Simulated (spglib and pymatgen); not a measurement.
```cif
data_Fe4Ge4Ho2
_chemical_formula_sum 'Ho2 Fe4 Ge4'
_space_group_name_H-M_alt 'I4/mmm'
_space_group_IT_number 139
_space_group_name_Hall '-I 4 2'
_cell_length_a 3.89716
_cell_length_b 3.89716
_cell_length_c 10.85348
_cell_angle_alpha 90.000
_cell_angle_beta 90.000
_cell_angle_gamma 90.000
loop_
_atom_site_label
_atom_site_type_symbol
_atom_site_symmetry_multiplicity
_atom_site_Wyckoff_symbol
_atom_site_fract_x
_atom_site_fract_y
_atom_site_fract_z
_atom_site_occupancy
Ho1 Ho 2 a 0.00000 0.00000 0.00000 1
Fe1 Fe 4 d 0.00000 0.50000 0.25000 1
Ge1 Ge 4 e 0.00000 0.00000 0.38622 1
```

Do the factor-group analysis of the Γ-point phonons.

Point group 4/mmm, 5 atoms in the primitive cell, 15 modes. Γ = A1g + B1g + 2Eg + 3A2u + 3Eu. Acoustic: A2u + Eu. IR active: 2A2u + 2Eu. Raman active: A1g + B1g + 2Eg. Silent: none. (Labels as in phonopy's character tables, standard setting.)

Coordinates from mp-3065 of the Materials Project (computed, not measured). Analysis: spglib and pymatgen, 0.01 Å.
